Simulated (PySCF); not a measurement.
Gas-phase reaction: 2 Sn(OH)₂ → SnH₄ + O₂ + SnO₂

Energies from PySCF (xtb for GFN2), thermal terms from the rigid-rotor harmonic-oscillator model, ideal gas at 1 bar. † marks an energy on the PBE0/def2-TZVP geometry and frequencies; other levels use their own. CCSD(T) freezes the core. Open shells (unrestricted): O₂ (multiplicity 3); the rest are closed-shell singlets. GFN2 has no spin-polarisation term. Sn: scalar-relativistic def2 core potential, no spin-orbit coupling. Sn(OH)₂, SnO₂: computed as isolated molecules; such fragments, hydroxides, amides, oligomers or adducts are transient or little studied in the gas. CCSD(T) isn't extrapolated to the basis-set limit. Warning, large T1 diagnostic: SnO₂ (CCSD(T)/def2-TZVPP†).

```
level                ΔH°(298 K), kJ
-------------------  --------------
CCSD(T)/def2-TZVPP†             921
GFN2-xTB                       1213
r2SCAN/def2-TZVP†                 …
LDA/def2-TZVP†                    …
ωB97M-V/def2-TZVP†              954
```

Task: Complete the blanks.

Result: 
- r2SCAN/def2-TZVP†, ΔH°(298 K), kJ: 892
- LDA/def2-TZVP†, ΔH°(298 K), kJ: 937
